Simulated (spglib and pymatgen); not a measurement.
LiAg3: a form to analyse

An unreduced description of a crystal follows.

```
CELL_PARAMETERS angstrom
      0.00000     0.00000     8.10061
     -2.02192    -2.02192    12.15092
      0.00000    -4.04384     8.10061
ATOMIC_POSITIONS crystal
  Ag 0.43913 0.29889 0.32714
  Ag 0.18913 0.29889 0.82714
  Ag 0.68913 0.29889 0.82714
  Li 0.93913 0.29889 0.32714
```

Q: What is the symmetry of this crystal? Give space group, standard cell and sites.

A: Tetragonal, point group 4/mmm, Pearson symbol tI8; the primitive cell holds 4 atoms. Sites, in one of the equivalent choices of origin:

Space group I4/mmm (No. 139); a = b = 4.0438 Å, c = 8.1006 Å, α = β = γ = 90.00°

```csv
atom,site,symmetry,x,y,z
Li,2a,4/mmm,0.0000,0.0000,0.0000
Ag,4d,-4m2,0.0000,0.5000,0.2500
Ag,2b,4/mmm,0.0000,0.0000,0.5000
```

Structure: Materials Project mp-862716, relaxed with DFT. By spglib and pymatgen, symprec 0.01 Å.
